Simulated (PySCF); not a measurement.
Gas-phase reaction: ZrCl₃OH + 2 O + 2 H ⇌ ZrCl₂(OH)₂ + HOCl

Energies from PySCF, thermal terms from the rigid-rotor harmonic-oscillator model, ideal gas at 1 bar. † marks an energy on the PBE0/def2-TZVP geometry and frequencies; other levels use their own. MP2 and CCSD(T) freeze the core. Open shells (unrestricted): O (multiplicity 3, electronic degeneracy 9), H (multiplicity 2); the rest are closed-shell singlets. Spin-orbit splitting is ignored; it lowers the true energy and changes the entropy of O. Zr: scalar-relativistic def2 core potential, no spin-orbit coupling. ZrCl₃OH, ZrCl₂(OH)₂: computed as isolated molecules; such fragments, hydroxides, amides, oligomers or adducts are transient or little studied in the gas. MP2 isn't extrapolated to the basis-set limit; its ΔH°(298 K) is -1036.3 kJ in def2-SVP and -1130.3 kJ in def2-TZVPP. CCSD(T) isn't extrapolated to the basis-set limit; its ΔH°(298 K) is -1006.3 kJ in def2-SVP and -1091.7 kJ in def2-TZVPP. The harmonic model lacks anharmonicity and excited electronic states, which grow with temperature; levels with a mode under 35 cm⁻¹ are left out. Soft modes under 120 cm⁻¹ make the harmonic entropy rough for ZrCl₃OH, ZrCl₂(OH)₂.

| level | ΔE electronic, kJ | ΔH°(298 K), kJ | ΔS°(298 K), J/K | ΔG°(1200 K), kJ |
|---|---|---|---|---|
| CCSD(T)/def2-SVP† | -1058 | -1006 | -308 | -615 |
| CCSD(T)/def2-TZVPP† | -1143 | -1092 | -308 | -701 |
| M06-2X/def2-TZVP† | -1175 | -1124 | -308 | -733 |
| MP2/def2-SVP† | -1088 | -1036 | -308 | -645 |
| PBE/def2-SVP | -1210 | -1161 | -311 | -767 |
| PBE0/def2-QZVP† | -1161 | -1110 | -308 | -719 |
| PBE0/def2-SVP† | -1129 | -1077 | -308 | -686 |
| r2SCAN/def2-TZVP† | -1166 | -1115 | -308 | -724 |
| LDA/def2-TZVP† | -1454 | -1403 | -308 | -1012 |
| ωB97M-V/def2-TZVP† | -1181 | -1129 | -308 | -738 |
ΔH° is lowest at LDA/def2-TZVP† and highest at CCSD(T)/def2-SVP†. No reference value is set beside these.
